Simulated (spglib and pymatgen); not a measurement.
**CeBPt$_{3}$: a form to analyse**

Space group P4mm (No. 99); a = 3.998 Å, b = 3.998 Å, c = 5.144 Å, α = 90.00°, β = 90.00°, γ = 90.00°

| atom | site | symmetry | x | y | z |
|---|---|---|---|---|---|
| Ce | 1a | 4mm | 0.0000 | 0.0000 | 0.9921 |
| B | 1b | 4mm | 0.5000 | 0.5000 | 0.7045 |
| Pt | 2c | 2mm. | 0.0000 | 0.5000 | 0.5147 |
| Pt | 1b | 4mm | 0.5000 | 0.5000 | 0.1158 |

Task: Compute the powder pattern for Cu Kα radiation (λ = 1.54184 Å).

Result: Simulated powder pattern, Cu Kα, λ = 1.54184 Å (kinematic, ideal powder, no thermal factors, no anomalous dispersion; the 30 strongest lines at most, above 1 %, up to 2θ = 90°):

```tsv
2θ (°)	d (Å)	I/Imax (%)	hkl
17.24	5.144	5.5	(001)
22.24	3.998	1.6	(100)
28.27	3.157	6.7	(101)
34.88	2.572	21	(002)
36.26	2.477	100	(111)
41.76	2.163	8.5	(102)
45.37	1.999	30	(200)
47.81	1.902	6.6	(112)
48.89	1.863	1.7	(201)
53.44	1.715	2.2	(003)
54.33	1.689	2.3	(211)
58.48	1.578	19	(202)
58.58	1.576	5.0	(103)
63.36	1.468	5.0	(212)
63.45	1.466	9.6	(113)
66.11	1.413	10	(220)
72.65	1.301	3.7	(203)
76.98	1.239	8.8	(222)
77.07	1.238	4.5	(213)
77.80	1.228	23	(311)
78.06	1.224	2.5	(104)
81.32	1.183	1.3	(302)
82.38	1.171	4.2	(114)
85.61	1.135	2.7	(312)
89.96	1.091	2.3	(223)
```

Structure: Materials Project mp-22435, relaxed with DFT. By spglib and pymatgen, symprec 0.01 Å.
